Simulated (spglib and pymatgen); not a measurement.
**K$_{2}$NiF$_{6}$: a form to analyse**

Space group Fm-3m (No. 225); a = b = c = 8.003 Å, α = β = γ = 90.00°

```
atom  site  symmetry       x       y       z
----  ----  --------  ------  ------  ------
K       8c      -43m  0.2500  0.2500  0.2500
Ni      4a      m-3m  0.0000  0.0000  0.0000
F      24e      4m.m  0.0000  0.0000  0.2228
```

List the strongest reflections for neutron radiation (λ = 1.5401 Å).

Simulated powder pattern, neutron, λ = 1.5401 Å (kinematic, ideal powder, no thermal factors, coherent scattering alone; the 30 strongest lines at most, above 1 %, up to 2θ = 90°):

| 2θ (°) | I/Imax (%) | hkl |
|---|---|---|
| 19.19 | 71 | (111) |
| 22.19 | 35 | (200) |
| 31.59 | 9.3 | (220) |
| 37.22 | 17 | (311) |
| 38.94 | 61 | (222) |
| 45.28 | 100 | (400) |
| 50.98 | 21 | (420) |
| 56.25 | 3.0 | (422) |
| 60.00 | 55 | (511)+(333) |
| 65.96 | 99 | (440) |
| 69.40 | 39 | (531) |
| 70.53 | 16 | (600)+(442) |
| 74.97 | 12 | (620) |
| 78.25 | 4.4 | (533) |
| 79.33 | 43 | (622) |
| 83.62 | 44 | (444) |
| 86.82 | 58 | (551)+(711) |
| 87.88 | 19 | (640) |

Structure: Materials Project mp-605034, relaxed with DFT. By spglib and pymatgen, symprec 0.01 Å.
